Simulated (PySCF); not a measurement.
Gas-phase reaction: ZrCl₂(OH)₂ + 4 ClO + ZrO₂ ⇌ 2 ZrCl₃OH + 6 O

Energies from PySCF (xtb for GFN2), thermal terms from the rigid-rotor harmonic-oscillator model, ideal gas at 1 bar. S°(298 K) at PBE0/def2-TZVP differs from the NASA 1993 table for ZrO₂ (-6 J/mol/K); whether the harmonic model or the table's entry is off was not settled. † marks an energy on the PBE0/def2-TZVP geometry and frequencies; other levels use their own. Open shells (unrestricted): ClO (multiplicity 2, electronic degeneracy 4), O (multiplicity 3, electronic degeneracy 9); the rest are closed-shell singlets. GFN2 has no spin-polarisation term. Spin-orbit splitting is ignored; it lowers the true energy and changes the entropy of ClO, O. B3LYP is the form with VWN-RPA correlation. Zr: scalar-relativistic def2 core potential, no spin-orbit coupling. ZrCl₂(OH)₂, ZrCl₃OH: computed as isolated molecules; such fragments, hydroxides, amides, oligomers or adducts are transient or little studied in the gas. The harmonic model lacks anharmonicity and excited electronic states, which grow with temperature; levels with a mode under 35 cm⁻¹ are left out. Soft modes under 120 cm⁻¹ make the harmonic entropy rough for ZrCl₂(OH)₂, ZrCl₃OH.

ΔH° and ΔS° at 298 K: B3LYP/def2-TZVP† 528 kJ, 171 J/K; GFN2-xTB 2129 kJ, 168 J/K; M06-2X/def2-TZVP† 432 kJ, 171 J/K.

Problem. With the heat capacities included, give log10 K (1 bar) at 600, 1000, 1200, 1600, 1800 K from B3LYP/def2-TZVP†, GFN2-xTB, M06-2X/def2-TZVP†.

Solution. 
```json
[
 {"T (K)": "600", "B3LYP/def2-TZVP†": "-36.6", "GFN2-xTB": "-176.1", "M06-2X/def2-TZVP†": "-28.2"},
 {"T (K)": "1000", "B3LYP/def2-TZVP†": "-17.5", "GFN2-xTB": "-101.3", "M06-2X/def2-TZVP†": "-12.5"},
 {"T (K)": "1200", "B3LYP/def2-TZVP†": "-12.6", "GFN2-xTB": "-82.6", "M06-2X/def2-TZVP†": "-8.5"},
 {"T (K)": "1600", "B3LYP/def2-TZVP†": "-6.5", "GFN2-xTB": "-59.0", "M06-2X/def2-TZVP†": "-3.3"},
 {"T (K)": "1800", "B3LYP/def2-TZVP†": "-4.4", "GFN2-xTB": "-51.1", "M06-2X/def2-TZVP†": "-1.6"}
]
```
